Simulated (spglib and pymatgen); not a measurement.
```cif
data_Ga8Ni4Yb4
_chemical_formula_sum 'Yb4 Ga8 Ni4'
_space_group_name_H-M_alt 'Cmcm'
_space_group_IT_number 63
_space_group_name_Hall '-C 2c 2'
_cell_length_a 4.09418
_cell_length_b 9.55114
_cell_length_c 6.95543
_cell_angle_alpha 90.000
_cell_angle_beta 90.000
_cell_angle_gamma 90.000
loop_
_space_group_symop_operation_xyz
  'x, y, z'
  '-x, -y, -z'
  '-x, -y, z+1/2'
  'x, y, -z+1/2'
  'x, -y, -z'
  '-x, y, z'
  '-x, y, -z+1/2'
  'x, -y, z+1/2'
  'x+1/2, y+1/2, z'
  '-x+1/2, -y+1/2, -z'
  '-x+1/2, -y+1/2, z+1/2'
  'x+1/2, y+1/2, -z+1/2'
  'x+1/2, -y+1/2, -z'
  '-x+1/2, y+1/2, z'
  '-x+1/2, y+1/2, -z+1/2'
  'x+1/2, -y+1/2, z+1/2'
loop_
_atom_site_label
_atom_site_type_symbol
_atom_site_symmetry_multiplicity
_atom_site_Wyckoff_symbol
_atom_site_fract_x
_atom_site_fract_y
_atom_site_fract_z
_atom_site_occupancy
Yb1 Yb 4 c 0.00000 0.56703 0.25000 1
Ga1 Ga 8 f 0.00000 0.14732 0.55405 1
Ni1 Ni 4 c 0.00000 0.28803 0.25000 1
```

**Question.** How many optical modes are there at Γ, of which symmetry, and which show in IR and Raman spectra?

**Answer.** Point group mmm, 8 atoms in the primitive cell, 24 modes. Γ = 4Ag + 3B1g + B2g + 4B3g + Au + 4B1u + 4B2u + 3B3u. Acoustic: B1u + B2u + B3u. IR active: 3B1u + 3B2u + 2B3u. Raman active: 4Ag + 3B1g + B2g + 4B3g. Silent: Au. (Labels as in phonopy's character tables, standard setting.)

**Question.** Can this crystal be polar, piezoelectric or chiral, and how many independent tensor components has it?

**Answer.** 
```
Item                                                                                   Result
------------------------  -------------------------------------------------------------------
Point group                                                                               mmm
Centre of inversion                                                                       yes
Chiral (Sohncke) group                                                                     no
Spontaneous polarisation                                                            forbidden
Dielectric tensor                                       3 independent; non-zero ε11, ε22, ε33
Piezoelectric tensor                                                                 all zero
Elastic tensor            9 independent; non-zero C11, C12, C13, C22, C23, C33, C44, C55, C66
```

(Cartesian frame: a along x, b in the xy plane; Voigt indices.)

Structure: Materials Project mp-1078497, relaxed with DFT. Analysis: spglib and pymatgen, 0.01 Å.
